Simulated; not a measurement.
# Lattice dynamics of ScCuSO (built on the sites of a database entry of ScCuS2), part 2 of 2

Aim: the vibrations of ScCuSO (built on the sites of a database entry of ScCuS2), their spectra, and whether the structure is stable.

DFT LDA, scalar-relativistic, plane waves, norm-conserving pseudopotentials.

So far. Step 5 (A first phonon run): The highest optical mode at Γ without the field comes at 473.6 cm⁻¹, but the log warns of the mesh: “the force constants stand on the 12×12×6 k-mesh, whose period is 12.85 times the interband length at k = (0.0000, 0.0000, 0.0000), direct gap 0.262 eV, under 14: take them and everything formed from them as unconverged”. The relaxed cell has a = 3.327, c = 5.732 Å (conventional setting).

The structure was built from a prototype and need not be the compound's stable phase.

### Step 7. Modes at Γ (continued)

Without the LO-TO term. Patterns of degenerate modes are one choice out of their space. Modes at Γ, with each element's share of the kinetic energy (negative means imaginary):

```csv
mode,frequency (cm⁻¹),symmetry,Sc %,Cu %,S %,O %
1,-102.0,E,13,58,13,16
2,-102.0,E,13,58,13,16
3,0.0,acoustic,29,41,20,10
4,0.0,acoustic,29,41,20,10
5,0.0,acoustic,29,41,20,10
6,240.6,E,14,0,65,21
7,240.6,E,14,0,65,21
8,241.2,A1,20,53,2,25
9,274.0,E,44,1,1,53
10,274.0,E,44,1,1,53
11,387.5,A1,34,3,1,63
12,473.5,A1,17,4,76,2
```

Displacements in mode 2 (-102.0 cm⁻¹), the largest set to 1:
```
Sc1 -0.54 -0.09  0.00
Cu2  0.96  0.17  0.00
S3  -0.65 -0.11  0.00
O4  -1.00 -0.17  0.00
```

Displacements in mode 9 (274.0 cm⁻¹), the largest set to 1:
```
Sc1 -0.10 -0.54  0.00
Cu2  0.02  0.08  0.00
S3   0.02  0.10  0.00
O4   0.19  1.00  0.00
```

High-frequency dielectric tensor, which the program warns is not settled by the k meshes in reach. Tensor:

```csv
,x,y,z
x,10.31,0,0
y,0,10.31,0
z,0,0,10.09
```

Optical modes at the zone centre, without and with the macroscopic field of the longitudinal modes; each column is sorted by frequency, so a row need not hold one and the same mode. Modes with and without the field, by row:

```csv
rank among optical modes,no field (cm⁻¹),"q along (1, 0, 0) (cm⁻¹)","q along (0, 0, 1) (cm⁻¹)"
1,-102,-102,-102
2,-102,-76.8,-102
3,240.6,240.6,240.6
4,240.6,241.2,240.6
5,241.2,241.4,243.3
6,274,274,274
7,274,387.5,274
8,387.5,424,430.3
9,473.5,473.5,487.8
```

Born charge (rows field, columns displacement) (e), principal values of the symmetric part by kind of site:

```csv
atom,atoms with these values,low,middle,high,mean
Sc1,1,3.05,4.33,4.33,3.90
Cu2,1,0.32,1.11,1.11,0.85
S3,1,-2.14,-2.14,-1.13,-1.80
O4,1,-3.30,-3.30,-2.24,-2.95
```

In full for Sc1:

```
4.33 0.00 0.00
0.00 4.33 0.00
0.00 0.00 3.05
```

Transverse modes; imaginary modes are left out. Lines of the infrared spectrum (strongest = 100):

```csv
position (cm⁻¹),lines merged,relative intensity
241,2,3.6
274,1,100
388,1,21
474,1,3.6
```

Before it was imposed, the acoustic sum rule was missed by 3.4e-4 eV/Å² and the charge sum rule by 0.0019 e. Small misses are needed for a sound result but don't prove that mesh and cutoff are converged. Against the first mesh the highest mode moved by -0.1 cm⁻¹. The lowest optical mode is imaginary, 102.0i cm⁻¹, so the energy falls along it.

The log warns of the k mesh: “the force constants stand on the 15×15×8 k-mesh, whose period is 13.50 times the interband length at k = (0.0000, 0.0000, 0.0000), direct gap 0.262 eV, under 14: take them and everything formed from them as unconverged”.

### Step 8. Isotope substitution, element Cu, natural mass 63.546 amu

An isotope changes the mass and not the force constants, so no new electronic calculation is needed; the shifts show which modes move this element.

The same force constants with the mass of Cu changed from 63.546 to 64.928 u (phonopy, no LO-TO term). Both lists are sorted by frequency; levels can cross, so a row need not hold one and the same mode. Modes under 3 cm⁻¹ are left out. Isotope shifts, by row:

```csv
q,rank,natural mass (cm⁻¹),changed mass (cm⁻¹)
0 0 0,1,-102,-101.4
0 0 0,2,-102,-101.4
0 0 0,6,240.6,239.8
0 0 0,7,240.6,240.6
0 0 0,8,241.2,240.6
0 0 0,9,274,274
0 0 0,10,274,274
0 0 0,11,387.5,387.4
0 0 0,12,473.5,473.3
```

A mode of this element alone would shift by -1.07 %. The highest zone-centre frequency without the field goes from 473.5 to 473.3 cm⁻¹ (-0.0 %).

### Step 9. Another isotope, element O, natural mass 15.999 amu

The same for O, from 16.00 to 18.00 u.

The same force constants with the mass of O changed from 15.999 to 17.999 u (phonopy, no LO-TO term). Both lists are sorted by frequency; levels can cross, so a row need not hold one and the same mode. Modes under 3 cm⁻¹ are left out. Isotope shifts, by row:

```csv
q,rank,natural mass (cm⁻¹),changed mass (cm⁻¹)
0 0 0,1,-102,-101
0 0 0,2,-102,-101
0 0 0,6,240.6,236.9
0 0 0,7,240.6,236.9
0 0 0,8,241.2,237.5
0 0 0,9,274,266.5
0 0 0,10,274,266.5
0 0 0,11,387.5,373.9
0 0 0,12,473.5,473
```

A mode of this element alone would shift by -5.72 %. The highest zone-centre frequency without the field goes from 473.5 to 473.0 cm⁻¹ (-0.1 %).

### Step 10. Isotope substitution, element S, natural mass 32.06 amu

The same for S, from 32.06 to 33.97 u.

The same force constants with the mass of S changed from 32.060 to 33.968 u (phonopy, no LO-TO term). Both lists are sorted by frequency; levels can cross, so a row need not hold one and the same mode. Modes under 3 cm⁻¹ are left out. Isotope shifts, by row:

```csv
q,rank,natural mass (cm⁻¹),changed mass (cm⁻¹)
0 0 0,1,-102,-101.6
0 0 0,2,-102,-101.6
0 0 0,6,240.6,236.1
0 0 0,7,240.6,236.1
0 0 0,8,241.2,241.1
0 0 0,9,274,274
0 0 0,10,274,274
0 0 0,11,387.5,387.4
0 0 0,12,473.5,463.3
```

A mode of this element alone would shift by -2.85 %. The highest zone-centre frequency without the field goes from 473.5 to 463.3 cm⁻¹ (-2.2 %).

### Step 11. Summary of results

| Quantity | Value |
| --- | --- |
| space group after relaxation (within 0.01 Å) | P3m1 |
| volume per atom | 13.7 Å³ |
| gap on the k-mesh | 0.262 eV |
| highest optical mode at the zone centre (no LO-TO term) | 474 cm⁻¹ |
| top of the zone-centre spectrum with the field | 488 cm⁻¹ |
| lowest optical zone-centre mode | -102 cm⁻¹ |
| mean high-frequency dielectric constant | 10.2 |
| largest Born charge (third of the trace) | 3.90 e |
| imaginary modes at Γ (the only wavevector solved) | yes |

**Reading.** A zone-centre mode is imaginary (102.0i cm⁻¹), so this structure is not a minimum of the energy. Without the field, the optical modes at Γ span -102 to 474 cm⁻¹ (negative means imaginary). No dispersion was computed. The highest mode in this list at Γ, 473.5 cm⁻¹, is mostly motion of S (76 % of the kinetic energy). With the macroscopic field of the longitudinal modes the top of the zone-centre spectrum lies at 488 cm⁻¹, against 474 cm⁻¹ without it. Among the real modes, the strongest infrared line is at 274 cm⁻¹. With the field response the log warns that the k mesh is coarse for the force constants too, so the frequencies may not be converged. In at least one run the field response is not settled by the k meshes in reach, so its dielectric tensor, Born charges and longitudinal modes are rough. The starting cell was built on a prototype and not taken from a measurement, so the phase need not exist. These are harmonic frequencies at zero temperature: anharmonic shifts, linewidths and thermal expansion are left out.

Wall times in the study that this comes from, which may hold more runs than are used here (LDA, ScCuSO, 4 atoms, cutoff 1251.7 eV), all on 4 threads of Intel Xeon 6975P-C (Granite Rapids), shared host:

| run | k-mesh | runs | wall time |
| --- | --- | --- | --- |
| SCF | 6×6×4 | 1 | 3.6 s |
| cell relaxation | 6×6×4 | 1 | 16 s |
| cell relaxation | 12×12×6 | 3 | 30 to 50 s each |
| DFPT phonons | 12×12×6 | 1 | 6.3 min |
| cell relaxation | 15×15×8 | 3 | 34 s to 20 min each |
| DFPT phonons | 15×15×8 | 1 | 12 min |
| SCF | 15×15×8 | 12 | 15 to 71 s each |
| cell relaxation | 9×9×6 | 1 | 9.9 s |

[Logs are printed without paths, hosts, clocks, repeated set-up lines and the standing remarks that a program may print on its own settings, such as how far it seeks lower states.]

[Hosts, paths, dates, database ids (printed as entryN), source tags and the programs' standing remarks are cut or masked in the printed files.]
